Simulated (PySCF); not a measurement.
Gas-phase reaction: AlH₃ + 2 Cl₂ → AlHCl₂ + 2 HCl

Energies from PySCF, thermal terms from the rigid-rotor harmonic-oscillator model, ideal gas at 1 bar. † marks an energy on the PBE0/def2-TZVP geometry and frequencies; other levels use their own. 6-31G* has spherical d functions here. All species are closed-shell singlets. B3LYP is the form with VWN-RPA correlation. AlH₃, AlHCl₂: computed as isolated molecules; such fragments, hydroxides, amides, oligomers or adducts are transient or little studied in the gas.

B3LYP/6-31G* gives ΔH°(298 K) = -646 kJ.

### Question
What do ωB97X-V/def2-TZVP†, PBE0/def2-TZVP, PBE0/def2-SVP† give?

### Answer
ωB97X-V/def2-TZVP†: -663 kJ; PBE0/def2-TZVP: -658 kJ; PBE0/def2-SVP†: -696 kJ. For scale, ΔH°(298 K) is -646 kJ at this level, -662 kJ at ωB97M-V/def2-TZVP†, and runs from -741 to -477 kJ over the 20 levels computed († marks an energy on the PBE0/def2-TZVP geometry).
